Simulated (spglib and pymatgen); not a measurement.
Input:

```yaml
crystal:
  lattice:
    - [3.47977, -5.48086, 0.00000]
    - [3.47977, 5.48086, 0.00000]
    - [-0.26073, 0.00000, 7.27862]
  atoms:
    - { symbol: K, position: [0.37362, 0.68750, 0.00046] }
    - { symbol: K, position: [0.62638, 0.31250, 0.99954] }
    - { symbol: K, position: [0.31250, 0.62638, 0.49954] }
    - { symbol: K, position: [0.68750, 0.37362, 0.50046] }
    - { symbol: Tb, position: [0.03901, 0.96099, 0.25000] }
    - { symbol: Tb, position: [0.96099, 0.03901, 0.75000] }
    - { symbol: F, position: [0.84021, 0.05819, 0.04161] }
    - { symbol: F, position: [0.15979, 0.94181, 0.95839] }
    - { symbol: F, position: [0.94181, 0.15979, 0.45839] }
    - { symbol: F, position: [0.05819, 0.84021, 0.54161] }
    - { symbol: F, position: [0.00976, 0.40852, 0.78055] }
    - { symbol: F, position: [0.99024, 0.59148, 0.21945] }
    - { symbol: F, position: [0.59148, 0.99024, 0.71945] }
    - { symbol: F, position: [0.40852, 0.00976, 0.28055] }
    - { symbol: F, position: [0.29663, 0.32293, 0.21820] }
    - { symbol: F, position: [0.70337, 0.67707, 0.78180] }
    - { symbol: F, position: [0.67707, 0.70337, 0.28180] }
    - { symbol: F, position: [0.32293, 0.29663, 0.71820] }
```

### Question
Find the space group, the conventional cell and the occupied Wyckoff positions.

### Answer
Monoclinic, point group 2/m, Pearson symbol mS36; the primitive cell holds 18 atoms. Sites, in one of the equivalent choices of origin:

Space group C2/c (No. 15); a = 6.960 Å, b = 10.962 Å, c = 7.283 Å, α = γ = 90.00°, β = 92.05°

```tsv
atom	site	symmetry	x	y	z
K	8f	1	0.0306	0.6569	0.0005
Tb	4e	2	0.0000	0.0390	0.7500
F	8f	1	0.0508	0.1090	0.4584
F	8f	1	0.2909	0.3006	0.2195
F	8f	1	0.3098	0.0131	0.2182
```

The structure is the DFT-relaxed one (GGA, GGA+U or r2SCAN) of Materials Project entry mp-4377. Worked out with spglib and pymatgen to 0.01 Å.
